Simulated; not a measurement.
A periodic cell of GaP (wurtzite, the less common polytype) whose third vector is tilted, so that it holds one planar fault; atoms relaxed along the normal.

```yaml
crystal:
  lattice:
    - [3.88156, 0.00000, 0.00000]
    - [0.00000, 6.39582, 0.00000]
    - [3.01899, 4.97453, 13.44612]
  atoms:
    - { symbol: Ga, position: [0.32761, 0.82821, 0.22164] }
    - { symbol: P, position: [0.45431, 0.08082, 0.05874] }
    - { symbol: Ga, position: [0.47118, 0.47178, 0.03705] }
    - { symbol: P, position: [0.33636, 0.46286, 0.21040] }
    - { symbol: Ga, position: [0.28114, 0.28173, 0.92425] }
    - { symbol: P, position: [0.76952, 0.89602, 0.29634] }
    - { symbol: Ga, position: [0.77116, 0.27176, 0.29422] }
    - { symbol: P, position: [0.24011, 0.86662, 0.97700] }
    - { symbol: Ga, position: [0.95926, 0.45985, 0.69524] }
    - { symbol: P, position: [0.08395, 0.71046, 0.53492] }
    - { symbol: Ga, position: [0.07551, 0.07610, 0.54578] }
    - { symbol: P, position: [0.94554, 0.07204, 0.71288] }
    - { symbol: Ga, position: [0.64339, 0.64399, 0.45850] }
    - { symbol: P, position: [0.40140, 0.52791, 0.76962] }
    - { symbol: Ga, position: [0.37648, 0.87707, 0.80167] }
    - { symbol: P, position: [0.64087, 0.26737, 0.46174] }
```

k-points: Γ-centred 7×4×2 mesh; occupations: Fermi-Dirac, 0.050 eV; spin polarisation not allowed. No spin-orbit coupling.

By how much is the crystal slipped, and what fault energy does the program with PBE give against the unslipped cell?

On the prismatic {10-10} plane the upper crystal moved by 14/18 of 1/3<11-23>, a shift of (3.02, 4.97) Å; the fault energy is 3150 mJ/m² at the held height of the stack.
